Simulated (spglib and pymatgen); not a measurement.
Space group C2/c (No. 15); a = 9.6269 Å, b = 8.0453 Å, c = 6.1409 Å, α = 90.00°, β = 126.18°, γ = 90.00°

| atom | site | symmetry | x | y | z |
|---|---|---|---|---|---|
| Y | 4e | 2 | 0.0000 | 0.7081 | 0.2500 |
| B | 4e | 2 | 0.0000 | 0.2768 | 0.2500 |
| B | 8f | 1 | 0.2277 | 0.0631 | 0.5943 |
| O | 8f | 1 | 0.1006 | 0.1824 | 0.4980 |
| O | 8f | 1 | 0.1031 | 0.3860 | 0.2023 |
| O | 8f | 1 | 0.2057 | 0.0941 | 0.0134 |

Question: Decompose the zone-centre vibrations into irreducible representations and say which are IR or Raman active.

Answer: Point group 2/m, 20 atoms in the primitive cell, 60 modes. Γ = 14Ag + 16Bg + 14Au + 16Bu. Acoustic: Au + 2Bu. IR active: 13Au + 14Bu. Raman active: 14Ag + 16Bg. Silent: none. (Labels as in phonopy's character tables, standard setting.)

Coordinates from mp-754903 of the Materials Project (computed, not measured). Worked out with spglib and pymatgen to 0.01 Å.
